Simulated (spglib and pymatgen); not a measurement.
```cif
data_Er4Ge4Sn4
_chemical_formula_sum 'Er4 Sn4 Ge4'
_space_group_name_H-M_alt 'Cmcm'
_space_group_IT_number 63
_space_group_name_Hall '-C 2c 2'
_cell_length_a 4.19491
_cell_length_b 16.36208
_cell_length_c 4.03204
_cell_angle_alpha 90.000
_cell_angle_beta 90.000
_cell_angle_gamma 90.000
loop_
_atom_site_label
_atom_site_type_symbol
_atom_site_symmetry_multiplicity
_atom_site_Wyckoff_symbol
_atom_site_fract_x
_atom_site_fract_y
_atom_site_fract_z
_atom_site_occupancy
Er1 Er 4 c 0.00000 0.09509 0.25000 1
Sn1 Sn 4 c 0.00000 0.74378 0.25000 1
Ge1 Ge 4 c 0.00000 0.44827 0.25000 1
```

**Question.** What layers does a cut along (110) meet, and what is the surface unit cell?

**Answer.** Surface mesh 4.032 Å × 8.446 Å, angle 90.0°, area 34.05 Å². The stacking repeats (up to a lateral shift) every 4.063 Å. Layers (atoms within 0.1 Å grouped), per mesh:

```csv
layer,height (Å),atoms,gap to next (Å)
1,0.00,Sn,0.65
2,0.65,Er,0.77
3,1.43,Er,0.65
4,2.08,Sn,0.78
5,2.86,Ge,0.42
6,3.28,Ge,0.78
```

Coordinates from mp-1071492 of the Materials Project (computed, not measured). Worked out with spglib and pymatgen to 0.01 Å.
